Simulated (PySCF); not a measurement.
Gas-phase reaction: 2 AlCl3.NH3 + 2 Cl ⇌ 2 AlHCl2 + N2 + 4 HCl

Computed with PySCF and rigid-rotor harmonic-oscillator thermochemistry at 1 bar. † marks an energy on the PBE0/def2-TZVP geometry and frequencies; other levels use their own. MP2 freezes the core. 6-31G* has spherical d functions here. Open shells (unrestricted): Cl (multiplicity 2); the rest are closed-shell singlets. Spin-orbit splitting is ignored; it lowers the true energy and changes the entropy of Cl. B3LYP is the form with VWN-RPA correlation. Adducts (AlCl3.NH3) have no counterpoise correction, and HF, PBE, BLYP, B3LYP and PBE0 lack dispersion. AlHCl2: computed as isolated molecules; such fragments, hydroxides, amides, oligomers or adducts are transient or little studied in the gas. MP2 isn't extrapolated to the basis-set limit.

```
level              ΔH°(298 K), kJ
-----------------  --------------
B3LYP/6-31G*                  279
HF/6-31G*              (withheld)
HF/def2-TZVP†                 318
M06-2X/def2-TZVP†             280
MP2/def2-SVP†                 261
MP2/def2-TZVPP†        (withheld)
r2SCAN/def2-TZVP†      (withheld)
```

**Question.** Complete the blanks.

**Answer.** 
- HF/6-31G*, ΔH°(298 K), kJ: 378
- MP2/def2-TZVPP†, ΔH°(298 K), kJ: 240
- r2SCAN/def2-TZVP†, ΔH°(298 K), kJ: 277
